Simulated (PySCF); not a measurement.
Stepwise substitution at one centre (Si Br-OH). All species are isolated molecules in the gas phase. One relaxed conformer stands for each flexible species; it need not be the lowest. Strings in code marks are SMILES.

The HOMO–LUMO gap from two functionals at the same geometries (PBE0-D4/def2-TZVP), both in PySCF: PBE-D3(BJ)/def2-TZVP and PBE0-D4/def2-TZVP. 

```json
[
 {"species": "0 of 4 Br replaced by OH (`Br[Si](Br)(Br)Br`)", "PBE-D3(BJ)/def2-TZVP (eV)": "4.89", "PBE0-D4/def2-TZVP (eV)": "7.05"},
 {"species": "1 of 4 Br replaced by OH", "PBE-D3(BJ)/def2-TZVP (eV)": "5.36", "PBE0-D4/def2-TZVP (eV)": "7.55"},
 {"species": "2 of 4 Br replaced by OH", "PBE-D3(BJ)/def2-TZVP (eV)": "5.97", "PBE0-D4/def2-TZVP (eV)": "8.24"},
 {"species": "3 of 4 Br replaced by OH (`O[Si](O)(O)Br`)", "PBE-D3(BJ)/def2-TZVP (eV)": "6.53", "PBE0-D4/def2-TZVP (eV)": "8.84"},
 {"species": "4 of 4 Br replaced by OH", "PBE-D3(BJ)/def2-TZVP (eV)": "6.91", "PBE0-D4/def2-TZVP (eV)": "9.60"}
]
```

Over these rows, drawn at random from the members with no instability flagged (it was tested for open shells, ions and some series alone), PBE minus PBE0-D4: mean -2.32 eV, from -2.69 eV to -2.16 eV.
